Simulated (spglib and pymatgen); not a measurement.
Film: Lu3AlN, Pm-3m (No. 221), a = b = c = 4.6031 Å, α = β = γ = 90.00°.

Substrate: Si, Fd-3m, origin choice 1 (No. 227), a = b = c = 5.4437 Å, α = β = γ = 90.00°; face (110).

### Question
How well do low-index faces of Lu3AlN match Si (110)? Give a small common cell within about 3 % in length and 1 % in angle.

### Answer
This is not unique; one that fits is lattice matching after Zur and McGill, cells up to 250 Å², about 3 % in length and 1 % in angle, strain as put on the film; geometry alone, chemistry at the interface ignored.

| film face | film meshes | substrate meshes | area (Å²) | side 1 (Å) | side 2 (Å) | angle (°) | strain 1 (%) | strain 2 (%) |
|---|---|---|---|---|---|---|---|---|
| (001) | 10 | 10 | 209.5 | 12.77 | 16.78 | 78.0 | -1.9 | +1.1 |
| (110) | 2 | 3 | 62.9 | 6.67 | 9.43 | 90.0 | +2.4 | +2.4 |
| (111) | none | – | – | – | – | – | – | – |
| (211) | none | – | – | – | – | – | – | – |

Si: The structure is the DFT-relaxed one (GGA, GGA+U or r2SCAN) of Materials Project entry mp-149.

The structure is the DFT-relaxed one (GGA, GGA+U or r2SCAN) of Materials Project entry mp-1017627. Worked out with spglib and pymatgen to 0.01 Å.
